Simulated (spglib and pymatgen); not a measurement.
# PRu$_{2}$: one structure

This cell was written in a non-standard basis with a shifted origin.

```cif
data_P4Ru8
_chemical_formula_sum 'P4 Ru8'
_space_group_name_H-M_alt 'P 1'
_space_group_IT_number 1
_cell_length_a 7.00705
_cell_length_b 3.86569
_cell_length_c 9.90244
_cell_angle_alpha 67.022
_cell_angle_beta 44.959
_cell_angle_gamma 56.517
loop_
_space_group_symop_operation_xyz
  'x, y, z'
loop_
_atom_site_label
_atom_site_type_symbol
_atom_site_fract_x
_atom_site_fract_y
_atom_site_fract_z
_atom_site_occupancy
P1 P 0.70270 0.18922 0.82562 1
P2 P 0.92416 0.68922 0.10416 1
P3 P 0.20246 0.68946 0.32562 1
P4 P 0.42392 0.18946 0.60416 1
Ru1 Ru 0.84547 0.07789 0.29418 1
Ru2 Ru 0.40004 0.95252 0.86498 1
Ru3 Ru 0.70022 0.45252 0.06480 1
Ru4 Ru 0.00405 0.57789 0.63560 1
Ru5 Ru 0.28115 0.30079 0.13560 1
Ru6 Ru 0.72658 0.42616 0.56480 1
Ru7 Ru 0.42640 0.92616 0.36498 1
Ru8 Ru 0.12257 0.80079 0.79418 1
```

Problem. Reduce this cell to its standard setting and name the space group.

Solution. Orthorhombic, point group mmm, Pearson symbol oP12; the primitive cell holds 12 atoms. Sites, in one of the equivalent choices of origin:

Space group Pnma (No. 62); a = 5.844 Å, b = 3.866 Å, c = 6.997 Å, α = β = γ = 90.00°

```
atom  site  symmetry       x       y       z
----  ----  --------  ------  ------  ------
P       4c       .m.  0.2499  0.2500  0.8893
Ru      4c       .m.  0.4868  0.2500  0.1501
Ru      4c       .m.  0.1386  0.7500  0.0793
```

Structure: Materials Project mp-21911, relaxed with DFT. Worked out with spglib and pymatgen to 0.01 Å.
